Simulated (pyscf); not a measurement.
5 gas-phase steps of one pattern: four-centre exchange on the singlet surface, Cl–H + Ge–Si or Cl–H + Si–Si or F–H + Si–Si broken and Cl–Si + Ge–H or Cl–Si + H–Si or F–Si + H–Si formed. Structures and frequencies: ωB97X-D3(BJ)/def2-SVP in PySCF. Electronic energies in eV, from the separated reactants; ΔE‡ and ΔE at ωB97M-D3(BJ)/def2-TZVP. Rows were drawn at random from the steps of this pattern with a verified saddle, stable references and no exit in the data more than 5 kcal/mol lower.

| row | step | ΔE | ΔE‡ |
|---|---|---|---|
| 1 | H₃Si–SiH₂–SiH₂–SiH₃ (SMILES [SiH3][SiH2][SiH2][SiH3]) + HF (SMILES F) -> F–SiH₂–SiH₃ (SMILES F[SiH2][SiH3]) + H₃Si–SiH₃ (SMILES [SiH3][SiH3]) | -1.19 | 1.51 |
| 2 | H₃Si–Si(SiH₃)(SiH₃)–Cl (SMILES [SiH3][Si]([SiH3])([SiH3])Cl) + HCl (SMILES Cl) → H₃Si–Si(SiH₃)(Cl)–Cl (SMILES [SiH3][Si]([SiH3])(Cl)Cl) + SiH₄ (SMILES [SiH4]) | -0.98 | 1.19 |
| 3 | H₃Si–SiH₂–Si(Cl)(Cl)–Cl (SMILES [SiH3][SiH2][Si](Cl)(Cl)Cl) + HCl (SMILES Cl) → Cl–SiH(Cl)–Cl (SMILES Cl[SiH](Cl)Cl) + H₃Si–SiH₂–Cl (SMILES [SiH3][SiH2]Cl) | -0.88 | 1.71 |
| 4 | H₃Si–SiH(SiH₃)–GeH₃ (SMILES [SiH3][SiH]([SiH3])[GeH3]) + HCl (SMILES Cl) → H₃Si–SiH(Cl)–GeH₃ (SMILES [SiH3][SiH](Cl)[GeH3]) + SiH₄ (SMILES [SiH4]) | -0.85 | ? |
| 5 | H₃Si–SiH₂–GeH₂–SiH₃ (SMILES [SiH3][SiH2][GeH2][SiH3]) + HCl (SMILES Cl) → H₃Si–SiH₂–Cl (SMILES [SiH3][SiH2]Cl) + H₃Si–GeH₃ (SMILES [SiH3][GeH3]) | -0.71 | 1.52 |

Question: From a straight line through the complete rows, estimate the missing barrier and say how far the line can be trusted.

Answer: Over the 4 complete rows the means are -0.94 (ΔE) and 1.48 (ΔE‡); least squares gives b = 0.22 and a = 1.69 eV, with residuals of 0.18 eV (root mean square; largest 0.28, row 2). For row 4: 1.69 + 0.22 × (-0.85) = 1.50 eV. The computed barrier is 1.60 eV, 0.10 over the line. The scatter is large against the spread of the barriers, so the line says little here. Each barrier is that of the saddle found. Elements up to Kr have no core potential and no relativistic terms here.
